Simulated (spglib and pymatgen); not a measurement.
# Rb2CuBiCl6 structure problem

```
Rb2CuBiCl6
1.0
    0.00000     5.25368     5.25368
    5.25368     0.00000     5.25368
    5.25368     5.25368     0.00000
Rb Cu Bi Cl
2 1 1 6
Direct
  0.75000   0.75000   0.75000
  0.25000   0.25000   0.25000
  0.50000   0.50000   0.50000
  0.00000   0.00000   0.00000
  0.73961   0.26039   0.26039
  0.26039   0.73961   0.73961
  0.26039   0.73961   0.26039
  0.73961   0.26039   0.73961
  0.26039   0.26039   0.73961
  0.73961   0.73961   0.26039
```

**Question.** Compute the reciprocal basis b1, b2, b3 (a_i·b_j = 2π δ_ij).

**Answer.** rows in 1/Å:
```
-0.5980   0.5980   0.5980
 0.5980  -0.5980   0.5980
 0.5980   0.5980  -0.5980
```

Zone volume 0.8553 Å⁻³.

**Question.** Reduce the Γ-centred 4×4×4 Monkhorst–Pack mesh by symmetry and time reversal: how many points are left?

**Answer.** 8 of 64.

**Question.** Give a standard band path and its points in this reciprocal basis.

**Answer.** Several could match; the one computed here: the path of Hinuma et al. (seekpath, lattice type cF2): Γ–X, X–U, K–Γ, Γ–L, L–W, W–X.

| point | k1 | k2 | k3 |
|---|---|---|---|
| Γ | 0.0000 | 0.0000 | 0.0000 |
| X | 0.5000 | 0.0000 | 0.5000 |
| U | 0.6250 | 0.2500 | 0.6250 |
| K | 0.3750 | 0.3750 | 0.7500 |
| L | 0.5000 | 0.5000 | 0.5000 |
| W | 0.5000 | 0.2500 | 0.7500 |

The structure is the DFT-relaxed one (GGA, GGA+U or r2SCAN) of Materials Project entry mp-1110690. Worked out with spglib and pymatgen to 0.01 Å.
